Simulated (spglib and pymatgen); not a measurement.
Ti3Hg structure problem

Space group Pm-3n (No. 223); a = 5.177 Å, b = 5.177 Å, c = 5.177 Å, α = 90.00°, β = 90.00°, γ = 90.00°

| atom | site | symmetry | x | y | z |
|---|---|---|---|---|---|
| Ti | 6c | -4m.2 | 0.0000 | 0.5000 | 0.2500 |
| Hg | 2a | m-3. | 0.0000 | 0.0000 | 0.0000 |

### Question
Which reflections appear in the electron diffraction pattern down [211]?

### Answer
one of each Friedel pair, out to 0.89 1/Å (kinematic intensities, thin crystal, no double diffraction; above 0.5 % of the strongest):

```
hkl      g (1/Å)  d (Å)  I (%)
-------  -------  -----  -----
0 1 -1     0.273  3.661     30
1 0 -2     0.432  2.315    100
1 -2 0     0.432  2.315    100
0 2 -2     0.546  1.830     22
2 -2 -2    0.669  1.494    4.7
2 -1 -3    0.723  1.384     91
2 -3 -1    0.723  1.384     91
0 3 -3     0.820  1.220     12
2 0 -4     0.864  1.158     61
2 -4 0     0.864  1.158     61
1 2 -4     0.885  1.130     20
1 -4 2     0.885  1.130     20
```

Coordinates from mp-2354 of the Materials Project (computed, not measured). Analysis: spglib and pymatgen, 0.01 Å.
